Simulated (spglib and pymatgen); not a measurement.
Simulated powder pattern, Cu Kα1, λ = 1.54056 Å (kinematic, ideal powder, no thermal factors, no anomalous dispersion; the 14 strongest lines at most, above 1 %, up to 2θ = 90°):

```csv
2θ (°),I/Imax (%)
20.75,100
21.27,56
22.62,91
24.66,63
27.67,38
28.87,38
30.76,25
32.15,41
32.79,64
33.72,26
36.66,26
38.78,34
44.69,27
45.76,25
```

### Question
Pick the candidate that matches the pattern.
(A) Nb2Tl5S4Cl9, Immm (No. 71), a = 7.2131 Å, b = 9.7973 Å, c = 15.9329 Å, α = β = γ = 90.00°
(B) Nb6Tl2VCl18, R-3, hexagonal axes (No. 148), a = b = 9.2931 Å, c = 25.5490 Å, α = β = 90.00°, γ = 120.00°
(C) Nb2TlPS10, Pc (No. 7), a = 7.2584 Å, b = 7.7437 Å, c = 13.1858 Å, α = γ = 90.00°, β = 106.80°
(D) Cs5Nb2S4Cl9, Immm (No. 71), a = 7.3173 Å, b = 10.4701 Å, c = 16.4923 Å, α = β = γ = 90.00°

### Answer
A, Nb2Tl5S4Cl9, Immm (No. 71), a = 7.2131 Å, b = 9.7973 Å, c = 15.9329 Å, α = β = γ = 90.00°

Other candidates: Nb2TlPS10, DFT-relaxed, Materials Project mp-560847; Nb6Tl2VCl18, DFT-relaxed, Materials Project mp-568478; Cs5Nb2S4Cl9, DFT-relaxed, Materials Project mp-621112.

Structure: Materials Project mp-555900, relaxed with DFT. (spglib and pymatgen; tolerance 0.01 Å.)
